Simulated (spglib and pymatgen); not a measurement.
```cif
data_Ba6Hg20In2
_chemical_formula_sum 'Ba6 In2 Hg20'
_space_group_name_H-M_alt 'Immm'
_space_group_IT_number 71
_space_group_name_Hall '-I 2 2'
_cell_length_a 5.36379
_cell_length_b 10.14002
_cell_length_c 15.55770
_cell_angle_alpha 90.000
_cell_angle_beta 90.000
_cell_angle_gamma 90.000
loop_
_space_group_symop_operation_xyz
  'x, y, z'
  '-x, -y, -z'
  '-x, -y, z'
  'x, y, -z'
  'x, -y, -z'
  '-x, y, z'
  '-x, y, -z'
  'x, -y, z'
  'x+1/2, y+1/2, z+1/2'
  '-x+1/2, -y+1/2, -z+1/2'
  '-x+1/2, -y+1/2, z+1/2'
  'x+1/2, y+1/2, -z+1/2'
  'x+1/2, -y+1/2, -z+1/2'
  '-x+1/2, y+1/2, z+1/2'
  '-x+1/2, y+1/2, -z+1/2'
  'x+1/2, -y+1/2, z+1/2'
loop_
_atom_site_label
_atom_site_type_symbol
_atom_site_symmetry_multiplicity
_atom_site_Wyckoff_symbol
_atom_site_fract_x
_atom_site_fract_y
_atom_site_fract_z
_atom_site_occupancy
Ba1 Ba 2 a 0.00000 0.00000 0.00000 1
Ba2 Ba 4 i 0.00000 0.00000 0.29890 1
In1 In 2 d 0.00000 0.50000 0.00000 1
Hg1 Hg 8 l 0.00000 0.28419 0.14129 1
Hg2 Hg 8 l 0.00000 0.35541 0.33779 1
Hg3 Hg 4 h 0.00000 0.17883 0.50000 1
```

Question: Decompose the zone-centre vibrations into irreducible representations and say which are IR or Raman active.

Answer: Point group mmm, 14 atoms in the primitive cell, 42 modes. Γ = 6Ag + 3B1g + 3B2g + 6B3g + 2Au + 8B1u + 8B2u + 6B3u. Acoustic: B1u + B2u + B3u. IR active: 7B1u + 7B2u + 5B3u. Raman active: 6Ag + 3B1g + 3B2g + 6B3g. Silent: 2Au. (Labels as in phonopy's character tables, standard setting.)

Coordinates from mp-1103999 of the Materials Project (computed, not measured). (spglib and pymatgen; tolerance 0.01 Å.)
